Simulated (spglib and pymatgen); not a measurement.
The cell below is in an arbitrary setting: basis, origin, orientation and order of atoms are not standard.

```
CELL_PARAMETERS angstrom
     -4.58598     7.93146     9.02736
     -7.85344     6.93492     8.24302
      2.62623    -1.18345     6.22540
ATOMIC_POSITIONS crystal
  B  0.40568 0.82682 0.76219
  B  0.50163 0.65296 0.58833
  B  0.89277 0.32236 0.25773
  B  0.98872 0.14850 0.08387
  B  0.60628 0.77208 0.70745
  B  0.33228 0.15908 0.09445
  B  0.06212 0.81624 0.75161
  B  0.02994 0.46769 0.40306
  B  0.27169 0.38290 0.31827
  B  0.71512 0.92210 0.85747
  B  0.36446 0.50763 0.44300
  B  0.27886 0.09323 0.02860
  B  0.11554 0.88209 0.81746
  B  0.78812 0.20324 0.13861
  B  0.12271 0.59242 0.52779
  B  0.67928 0.05322 0.98859
  Lu 0.12629 0.70725 0.14262
  Lu 0.26811 0.26807 0.70344
  Lu 0.36283 0.97071 0.40608
  Lu 0.03157 0.00461 0.43998
  Rh 0.74475 0.53535 0.97072
  Rh 0.86379 0.72583 0.16120
  Rh 0.53061 0.24949 0.68486
  Rh 0.64965 0.43997 0.87534
```

Determine the space group and list the independent atoms.

Orthorhombic, point group mmm, Pearson symbol oP24; the primitive cell holds 24 atoms. Sites, in one of the equivalent choices of origin:

Space group Pbam (No. 55); a = 5.8965 Å, b = 11.4308 Å, c = 3.5049 Å, α = β = γ = 90.00°

| atom | site | symmetry | x | y | z |
|---|---|---|---|---|---|
| Lu | 4h | ..m | 0.3683 | 0.1487 | 0.5000 |
| B | 4g | ..m | 0.1132 | 0.0476 | 0.0000 |
| B | 4g | ..m | 0.1350 | 0.4697 | 0.0000 |
| B | 4g | ..m | 0.0221 | 0.1935 | 0.0000 |
| B | 4g | ..m | 0.2072 | 0.3128 | 0.0000 |
| Rh | 4h | ..m | 0.3571 | 0.4048 | 0.5000 |

Structure: Materials Project mp-1210888, relaxed with DFT. (spglib and pymatgen; tolerance 0.01 Å.)
